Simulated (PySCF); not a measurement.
Gas-phase reaction: 2 BHF₂ + N → B + 2 F₂ + HBNH

Energies from PySCF, thermal terms from the rigid-rotor harmonic-oscillator model, ideal gas at 1 bar. † marks an energy on the PBE0/def2-TZVP geometry and frequencies; other levels use their own. 6-31G* has spherical d functions here. Open shells (unrestricted): N (multiplicity 4), B (multiplicity 2); the rest are closed-shell singlets. Spin-orbit splitting is ignored; it lowers the true energy and changes the entropy of B. B3LYP is the form with VWN-RPA correlation. HBNH: computed as isolated molecules; such fragments, hydroxides, amides, oligomers or adducts are transient or little studied in the gas.

PBE0/def2-SVP† gives ΔH°(298 K) = 1658 kJ.

What do B3LYP/6-31G*, M06-2X/def2-TZVP†, HF/6-31G* give?

B3LYP/6-31G*: 1625 kJ; M06-2X/def2-TZVP†: 1680 kJ; HF/6-31G*: 1942 kJ. For scale, ΔH°(298 K) is 1658 kJ at this level, 1620 kJ at ωB97M-V/def2-TZVP†, and runs from 1179 to 1942 kJ over the 20 levels computed.
